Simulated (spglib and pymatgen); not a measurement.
Ta$_{4}$NiTe$_{4}$ in Pbam

Space group Pbam (No. 55); a = 10.781 Å, b = 18.658 Å, c = 4.757 Å, α = 90.00°, β = 90.00°, γ = 90.00°

```tsv
atom	site	symmetry	x	y	z
Ta	4h	..m	0.0662	0.1191	0.5000
Ta	4h	..m	0.2920	0.4630	0.5000
Ta	4g	..m	0.1928	0.0581	0.0000
Ta	4g	..m	0.3990	0.3896	0.0000
Ni	4e	..2	0.0000	0.0000	0.2502
Te	4g	..m	0.1444	0.4351	0.0000
Te	4h	..m	0.3294	0.3111	0.5000
Te	4h	..m	0.3311	0.1001	0.5000
Te	4g	..m	0.1097	0.2045	0.0000
```

Q: How many optical modes are there at Γ, of which symmetry, and which show in IR and Raman spectra?

A: Point group mmm, 36 atoms in the primitive cell, 108 modes. Γ = 17Ag + 17B1g + 10B2g + 10B3g + 9Au + 9B1u + 18B2u + 18B3u. Acoustic: B1u + B2u + B3u. IR active: 8B1u + 17B2u + 17B3u. Raman active: 17Ag + 17B1g + 10B2g + 10B3g. Silent: 9Au. (Labels as in phonopy's character tables, standard setting.)

Q: Which tensor components does the point group allow?

A: 
```
Item                                                                                   Result
------------------------  -------------------------------------------------------------------
Point group                                                                               mmm
Centre of inversion                                                                       yes
Chiral (Sohncke) group                                                                     no
Spontaneous polarisation                                                            forbidden
Dielectric tensor                                       3 independent; non-zero ε11, ε22, ε33
Piezoelectric tensor                                                                 all zero
Elastic tensor            9 independent; non-zero C11, C12, C13, C22, C23, C33, C44, C55, C66
```

(Cartesian frame: a along x, b in the xy plane; Voigt indices.)

Coordinates from mp-1197091 of the Materials Project (computed, not measured). (spglib and pymatgen; tolerance 0.01 Å.)
